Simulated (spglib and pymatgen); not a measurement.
## Ni₃(SnS)₂ in R-3m

Space group R-3m, hexagonal axes (No. 166); a = 5.5020 Å, b = 5.5020 Å, c = 13.0672 Å, α = 90.00°, β = 90.00°, γ = 120.00°

```csv
atom,site,symmetry,x,y,z
Ni,9e,.2/m,0.0000,0.5000,0.0000
Sn,3a,-3m,0.0000,0.0000,0.0000
Sn,3b,-3m,0.0000,0.0000,0.5000
S,6c,3m,0.0000,0.0000,0.2207
```

List all atoms of the conventional cell.

21 atoms, in fractional coordinates:

| atom | x | y | z |
|---|---|---|---|
| Ni | 0.0000 | 0.5000 | 0.0000 |
| Ni | 0.1667 | 0.3333 | 0.3333 |
| Ni | 0.1667 | 0.8333 | 0.3333 |
| Ni | 0.3333 | 0.1667 | 0.6667 |
| Ni | 0.5000 | 0.0000 | 0.0000 |
| Ni | 0.5000 | 0.5000 | 0.0000 |
| Ni | 0.6667 | 0.8333 | 0.3333 |
| Ni | 0.8333 | 0.1667 | 0.6667 |
| Ni | 0.8333 | 0.6667 | 0.6667 |
| Sn | 0.0000 | 0.0000 | 0.0000 |
| Sn | 0.3333 | 0.6667 | 0.6667 |
| Sn | 0.6667 | 0.3333 | 0.3333 |
| Sn | 0.0000 | 0.0000 | 0.5000 |
| Sn | 0.3333 | 0.6667 | 0.1667 |
| Sn | 0.6667 | 0.3333 | 0.8333 |
| S | 0.0000 | 0.0000 | 0.2207 |
| S | 0.0000 | 0.0000 | 0.7793 |
| S | 0.3333 | 0.6667 | 0.4460 |
| S | 0.3333 | 0.6667 | 0.8874 |
| S | 0.6667 | 0.3333 | 0.1126 |
| S | 0.6667 | 0.3333 | 0.5540 |

Structure: Materials Project mp-5528, relaxed with DFT. (spglib and pymatgen; tolerance 0.01 Å.)
